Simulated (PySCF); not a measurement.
Gas-phase reaction: As + 3 H = AsH3

Energies from PySCF, thermal terms from the rigid-rotor harmonic-oscillator model, ideal gas at 1 bar. † marks an energy on the PBE0/def2-TZVP geometry and frequencies; other levels use their own. MP2 freezes the core. 6-31G* has spherical d functions here. Open shells (unrestricted): As (multiplicity 4), H (multiplicity 2); the rest are closed-shell singlets. B3LYP is the form with VWN-RPA correlation. As: all electrons, no relativistic terms. MP2 isn't extrapolated to the basis-set limit.

```csv
level,"ΔH°(298 K), kJ"
B3LYP/6-31G*,-879
B3LYP/def2-TZVP†,-889
HF/6-31G*,-562
HF/def2-TZVP†,[?]
M06-2X/def2-TZVP†,[?]
MP2/def2-SVP†,[?]
PBE/def2-SVP,-871
PBE/def2-TZVP†,[?]
PBE0/def2-QZVP†,-857
PBE0/def2-SVP†,-855
PBE0/def2-TZVP,-857
```

Question: What belongs in the gaps?

Answer: 
- HF/def2-TZVP†, ΔH°(298 K), kJ: -579
- M06-2X/def2-TZVP†, ΔH°(298 K), kJ: -845
- MP2/def2-SVP†, ΔH°(298 K), kJ: -768
- PBE/def2-TZVP†, ΔH°(298 K), kJ: -870
